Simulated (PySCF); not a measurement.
Gas-phase reaction: 2 BH3 + BO + 2 F2 ⇌ 3 BH2F + FO

Method: PySCF energies (xtb for GFN2) plus ideal-gas RRHO corrections (1 bar). † marks an energy on the PBE0/def2-TZVP geometry and frequencies; other levels use their own. 6-31G* has spherical d functions here. Open shells (unrestricted): BO (multiplicity 2), FO (multiplicity 2, electronic degeneracy 4); the rest are closed-shell singlets. GFN2 has no spin-polarisation term. Spin-orbit splitting is ignored; it lowers the true energy and changes the entropy of FO. B3LYP is the form with VWN-RPA correlation. BH2F: computed as isolated molecules; such fragments, hydroxides, amides, oligomers or adducts are transient or little studied in the gas. The harmonic model lacks anharmonicity and excited electronic states, which grow with temperature; levels with a mode under 35 cm⁻¹ are left out.

ΔH° and ΔS° at 298 K: B3LYP/6-31G* -1044 kJ, -100 J/K; BLYP/def2-TZVP† -997 kJ, -99 J/K; GFN2-xTB -709 kJ, -101 J/K; HF/def2-TZVP† -1150 kJ, -99 J/K; M06-2X/def2-TZVP† -1066 kJ, -99 J/K; PBE0/def2-QZVP† -1054 kJ, -99 J/K.

Question: With the heat capacities included, give log10 K (1 bar) at 500, 800, 1000, 1600, 2000 K from B3LYP/6-31G*, BLYP/def2-TZVP†, GFN2-xTB, HF/def2-TZVP†, M06-2X/def2-TZVP†, PBE0/def2-QZVP†.

Answer: 
| T (K) | B3LYP/6-31G* | BLYP/def2-TZVP† | GFN2-xTB | HF/def2-TZVP† | M06-2X/def2-TZVP† | PBE0/def2-QZVP† |
|---|---|---|---|---|---|---|
| 500 | 103.7 | 98.9 | 68.7 | 114.8 | 106.1 | 104.9 |
| 800 | 62.7 | 59.7 | 40.8 | 69.6 | 64.2 | 63.4 |
| 1000 | 49.0 | 46.6 | 31.5 | 54.6 | 50.2 | 49.6 |
| 1600 | 28.5 | 27.1 | 17.5 | 32.0 | 29.3 | 28.9 |
| 2000 | 21.7 | 20.6 | 12.9 | 24.5 | 22.4 | 22.1 |
